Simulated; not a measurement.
Input and output of a self-consistent single point for Ga₂O₃ (P1, 10 atoms in the cell) (unnamed code).

Method: HSE06, PAW files made with PBE (plane waves; the unnamed code).

```
Ga2O3
1.0
    2.49870     1.44263     4.48355
   -2.49870     1.44263     4.48355
    0.00000    -2.88525     4.48355
Ga O
4 6
Direct
  0.84910   0.85439   0.85723
  0.14607   0.14389   0.14507
  0.64550   0.64939   0.63921
  0.35877   0.35212   0.35488
  0.74426   0.44811   0.05839
  0.25375   0.55445   0.95041
  0.05608   0.74970   0.45115
  0.94915   0.24472   0.55314
  0.44624   0.05174   0.74475
  0.55108   0.95149   0.24576
```

Reference input (self-consistent single point, DFT, HSE06, plane waves, PAW files made with PBE): basis.ecutwfc = 420 eV; kpoints.mp_grid.grid = 3 3 3; hamiltonian.xc = hse06; hamiltonian.pseudopotentials = {kind: paw} (the program's default PAW files); scf.occupations.method = fermi_dirac; scf.occupations.width = 0.02 eV. This run's input differs from it in these lines:

Input for the unnamed code:
```diff
@@ -20,3 +20,3 @@
 kpoints:
-  mp_grid: { grid: [3, 3, 3] }
+  mp_grid: { grid: [3, 3, 3], shift: [0.0, 0.0, 0.5] }
 hamiltonian:
```

Output (repeated stretches shortened):

```
   [... inner SCF lines left out ...]
SCF 1 stopped early in 5 iterations: F = -18539.732144 eV  dr2 = 1.09e-4
Functional: x = pbe(κ = 0.804, μ = 0.2195149727645171) + 0.25 (exact − pbe) at short range (hse, ω = 0.20786987370883472 Å⁻¹), c = pbe(β = 0.06672455060314922); HSE06 as pw.x's `hse` composes it (authors' and Libxc's form: `xc: wpbeh`)
Exchange kernel: α = 0.2500, screened, ω = 0.2079 Å⁻¹, Wigner–Seitz truncation, v(0) = 1021.2519 eV·Å³, q-mesh 3×3×3, nearest image of the exchange supercell L = 14.99 Å, pair-density grid 24×24×24, without the augmentation charges, whose exchange [...]
   [... lines left out ...]
hybrid outer 2: dexx = +3.817e-6 eV, tail = 1.24e-7 eV, Δε = 3.20e-3 eV (about 8.70e-5 eV left of the loop's levels), ΔF = 3.06e-3 eV/Å (tail 9.07e-4)
Exchange kernel: α = 0.2500, screened, ω = 0.2079 Å⁻¹, Wigner–Seitz truncation, v(0) = 1021.2519 eV·Å³, q-mesh 3×3×3, nearest image of the exchange supercell L = 14.99 Å, pair-density grid 24×24×24, without the augmentation charges, whose exchange [...]
SCF 4 converged in 2 iterations: F = -18541.097985 eV  dr2 = 7.97e-10
hybrid outer 3: dexx = +4.235e-9 eV, tail = 1.93e-9 eV, Δε = 1.02e-4 eV (about 1.33e-5 eV left of the loop's levels), ΔF = 3.24e-5 eV/Å (tail 4.98e-5)
hybrid SCF converged: 3 outer / 14 inner (+5 warm-up), last move |dexx| = 4.24e-9 eV, tail = 1.93e-9 eV
Stability not checked (fock_operator)
Free energy (F): -18541.097985 eV
Frozen-core exchange: fock
Internal energy: -18541.097985 eV  (E = F + TS)
E sigma→0 (E₀):  -18541.097985 eV
Fermi energy:    10.531850 eV
--- Forces (eV/Å), atoms counted from 1 ---
  atom   1  Ga     0.41408713     0.25958919     0.33532435
  atom   2  Ga    -0.24345914     0.03021632    -0.06520434
  atom   3  Ga     0.33325250    -0.26407159    -0.23572498
  atom   4  Ga    -0.52329368     0.06122145    -0.08980546
   [... lines left out ...]
  atom  10  O      0.38604140    -0.10113901     0.01763040
--- Stress (GPa, compression-positive) ---
       -2.050045      -0.253877       0.149618
       -0.253877      -1.489686       0.035048
        0.149618       0.035048      -0.392418
  P = ⅓ Tr σ = -1.3107 GPa (-13.107 kbar)
  The stress holds the Pulay correction. Without it, at fixed plane waves, as pw.x and ABINIT print it: P = -1.7286 GPa
```

The run converged, with 19 iterations in all over 4 SCF loops. Against the reference run the free energy hardly moves (within 1 meV/atom), the pressure hardly changes (-1.35 to -1.31 GPa), the largest force stays at 0.693 eV/Å and the gap on the mesh goes from 4.618 to 5.456 eV.

The starting cell comes from a database of computed structures (which also holds hypothetical and non-ambient phases and stackings), without a prior relaxation at this level. Its atoms were displaced at random from the sites of space group no. 167. The unnamed code's pressure includes its estimate of the finite-basis (Pulay) stress. Another mesh or the band path of this cell gives a smaller gap, so this value is not converged in the mesh.

Cost on one core of a shared machine: roughly 80 s.
